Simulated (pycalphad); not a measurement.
**Phase fractions of Zn-1.3Sn-85.2Al (at.%)**

All values are pycalphad results on the COST 507 light-alloy database (1999) (1 atm), not direct measurements. These are 1990s assessments: newer ones move some temperatures and phases. Amounts are mole fractions of atoms.

| T (°C) | LIQUID | FCC_A1 | HCP_ZN | BCT_A5 |
|---|---|---|---|---|
| 627 | 1.000 | - | - | - |
| 577 | 0.430 | 0.570 | - | - |
| 527 | 0.136 | 0.864 | - | - |
| 477 | 0.070 | 0.930 | - | - |
| 427 | 0.047 | 0.953 | - | - |
| 377 | 0.034 | 0.966 | - | - |
| 327 | 0.025 | 0.975 | - | - |
| 277 | 0.021 | 0.979 | - | - |
| 227 | 0.016 | 0.923 | 0.060 | - |
| 177 | - | 0.892 | 0.095 | 0.013 |
| 127 | - | 0.874 | 0.113 | 0.013 |
| 77 | - | 0.863 | 0.124 | 0.013 |

FCC_A1 is fcc; HCP_ZN is hcp (Zn); BCT_A5 is bct (Sn).
